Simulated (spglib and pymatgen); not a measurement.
Space group Immm (No. 71); a = 4.2425 Å, b = 9.7560 Å, c = 12.3567 Å, α = β = γ = 90.00°

```json
[
 {"atom": "Er", "site": "2a", "symmetry": "mmm", "x": "0.0000", "y": "0.0000", "z": "0.0000"},
 {"atom": "Er", "site": "4i", "symmetry": "mm2", "x": "0.0000", "y": "0.0000", "z": "0.3062"},
 {"atom": "Ga", "site": "2d", "symmetry": "mmm", "x": "0.0000", "y": "0.5000", "z": "0.0000"},
 {"atom": "Ga", "site": "8l", "symmetry": "m..", "x": "0.0000", "y": "0.3701", "z": "0.3435"},
 {"atom": "Ga", "site": "8l", "symmetry": "m..", "x": "0.0000", "y": "0.2834", "z": "0.1373"},
 {"atom": "Pt", "site": "4h", "symmetry": "m2m", "x": "0.0000", "y": "0.1929", "z": "0.5000"}
]
```

In the conventional cell, repeated periodically, the Er atom at (0.0000, 0.0000, 0.0000) of the first cell is removed; no atom relaxes.

Problem. Which space group has the crystal after this change?

Solution. Orthorhombic, point group mmm (order 8, from 8), Pearson symbol oP27. Geometry alone; nothing is said of energy. Sites in one of the equivalent settings:

Space group Pmmm (No. 47); a = 4.2425 Å, b = 9.7560 Å, c = 12.3567 Å, α = β = γ = 90.00°

| atom | site | symmetry | x | y | z |
|---|---|---|---|---|---|
| Er | 2t | mm2 | 0.5000 | 0.5000 | 0.1938 |
| Ga | 1e | mmm | 0.0000 | 0.5000 | 0.0000 |
| Ga | 4u | m.. | 0.0000 | 0.3701 | 0.3435 |
| Ga | 4u | m.. | 0.0000 | 0.2834 | 0.1373 |
| Pt | 2o | m2m | 0.5000 | 0.3071 | 0.0000 |
| Er | 1h | mmm | 0.5000 | 0.5000 | 0.5000 |
| Er | 2q | mm2 | 0.0000 | 0.0000 | 0.3062 |
| Ga | 1d | mmm | 0.5000 | 0.0000 | 0.5000 |
| Ga | 4v | m.. | 0.5000 | 0.1299 | 0.1565 |
| Ga | 4v | m.. | 0.5000 | 0.2166 | 0.3627 |
| Pt | 2n | m2m | 0.0000 | 0.1929 | 0.5000 |

Structure: Materials Project mp-1105029, relaxed with DFT. Analysis: spglib and pymatgen, 0.01 Å.
